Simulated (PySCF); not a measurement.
Gas-phase reaction: BHCl2 + BH3 → 2 BH + 2 HCl

Method: PySCF energies plus ideal-gas RRHO corrections (1 bar). † marks an energy on the PBE0/def2-TZVP geometry and frequencies; other levels use their own. CCSD(T) freezes the core. 6-31G* has spherical d functions here. All species are closed-shell singlets. B3LYP is the form with VWN-RPA correlation. CCSD(T) isn't extrapolated to the basis-set limit; its ΔH°(298 K) is 853.5 kJ in def2-SVP and 828.3 kJ in def2-TZVPP. The harmonic model lacks anharmonicity and excited electronic states, which grow with temperature; levels with a mode under 35 cm⁻¹ are left out.

ΔH° and ΔS° at 298 K: B3LYP/6-31G* 928 kJ, 261 J/K; CCSD(T)/def2-SVP† 854 kJ, 261 J/K; CCSD(T)/def2-TZVPP† 828 kJ, 261 J/K; HF/6-31G* 858 kJ, 261 J/K.

With the heat capacities included, give log10 K (1 bar) at 600, 800, 1000, 1200, 1400 K from B3LYP/6-31G*, CCSD(T)/def2-SVP†, CCSD(T)/def2-TZVPP†, HF/6-31G*.


```csv
T (K),B3LYP/6-31G*,CCSD(T)/def2-SVP†,CCSD(T)/def2-TZVPP†,HF/6-31G*
600,-67.0,-60.5,-58.3,-60.8
800,-46.6,-41.8,-40.1,-42.0
1000,-34.4,-30.6,-29.2,-30.7
1200,-26.3,-23.1,-22.0,-23.2
1400,-20.5,-17.8,-16.8,-17.8
```
